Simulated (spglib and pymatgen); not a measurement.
## Pr5(Sn5Ir2)2 in P4/mbm

Space group P4/mbm (No. 127); a = b = 14.1927 Å, c = 4.7026 Å, α = β = γ = 90.00°

| atom | site | symmetry | x | y | z |
|---|---|---|---|---|---|
| Pr | 2a | 4/m.. | 0.0000 | 0.0000 | 0.0000 |
| Pr | 4h | m.2m | 0.1765 | 0.3235 | 0.5000 |
| Pr | 4h | m.2m | 0.3875 | 0.1125 | 0.5000 |
| Sn | 4g | m.2m | 0.0696 | 0.4304 | 0.0000 |
| Sn | 8i | m.. | 0.1982 | 0.1552 | 0.0000 |
| Sn | 8j | m.. | 0.0055 | 0.1634 | 0.5000 |
| Ir | 8i | m.. | 0.0273 | 0.2461 | 0.0000 |

Task: List all atoms of the conventional cell.

Result: 38 atoms, in fractional coordinates:

```tsv
atom	x	y	z
Pr	0.0000	0.0000	0.0000
Pr	0.5000	0.5000	0.0000
Pr	0.1765	0.3235	0.5000
Pr	0.3235	0.8235	0.5000
Pr	0.6765	0.1765	0.5000
Pr	0.8235	0.6765	0.5000
Pr	0.1125	0.6125	0.5000
Pr	0.3875	0.1125	0.5000
Pr	0.6125	0.8875	0.5000
Pr	0.8875	0.3875	0.5000
Sn	0.0696	0.4304	0.0000
Sn	0.4304	0.9304	0.0000
Sn	0.5696	0.0696	0.0000
Sn	0.9304	0.5696	0.0000
Sn	0.1552	0.8018	0.0000
Sn	0.1982	0.1552	0.0000
Sn	0.3018	0.6552	0.0000
Sn	0.3448	0.3018	0.0000
Sn	0.6552	0.6982	0.0000
Sn	0.6982	0.3448	0.0000
Sn	0.8018	0.8448	0.0000
Sn	0.8448	0.1982	0.0000
Sn	0.0055	0.1634	0.5000
Sn	0.1634	0.9945	0.5000
Sn	0.3366	0.4945	0.5000
Sn	0.4945	0.6634	0.5000
Sn	0.5055	0.3366	0.5000
Sn	0.6634	0.5055	0.5000
Sn	0.8366	0.0055	0.5000
Sn	0.9945	0.8366	0.5000
Ir	0.0273	0.2461	0.0000
Ir	0.2461	0.9727	0.0000
Ir	0.2539	0.4727	0.0000
Ir	0.4727	0.7461	0.0000
Ir	0.5273	0.2539	0.0000
Ir	0.7461	0.5273	0.0000
Ir	0.7539	0.0273	0.0000
Ir	0.9727	0.7539	0.0000
```

The structure is the DFT-relaxed one (GGA, GGA+U or r2SCAN) of Materials Project entry mp-1200809. Analysis: spglib and pymatgen, 0.01 Å.
